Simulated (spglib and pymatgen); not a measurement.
CdBr2 in P6₃mc

```cif
data_Br4Cd2
_chemical_formula_sum 'Cd2 Br4'
_space_group_name_H-M_alt 'P63mc'
_space_group_IT_number 186
_space_group_name_Hall 'P 6c -2c'
_cell_length_a 4.01952
_cell_length_b 4.01952
_cell_length_c 12.93568
_cell_angle_alpha 90.000
_cell_angle_beta 90.000
_cell_angle_gamma 120.000
loop_
_atom_site_label
_atom_site_type_symbol
_atom_site_symmetry_multiplicity
_atom_site_Wyckoff_symbol
_atom_site_fract_x
_atom_site_fract_y
_atom_site_fract_z
_atom_site_occupancy
Cd1 Cd 2 b 0.33333 0.66667 0.37501 1
Br1 Br 2 a 0.00000 0.00000 0.25412 1
Br2 Br 2 b 0.66667 0.33333 0.49586 1
```

Decompose the zone-centre vibrations into irreducible representations and say which are IR or Raman active.

Point group 6mm, 6 atoms in the primitive cell, 18 modes. Γ = 3A1 + 3B1 + 3E1 + 3E2. Acoustic: A1 + E1. IR active: 2A1 + 2E1. Raman active: 2A1 + 2E1 + 3E2. Silent: 3B1. (Labels as in phonopy's character tables, standard setting.)

The structure is the DFT-relaxed one (GGA, GGA+U or r2SCAN) of Materials Project entry mp-27934. (spglib and pymatgen; tolerance 0.01 Å.)
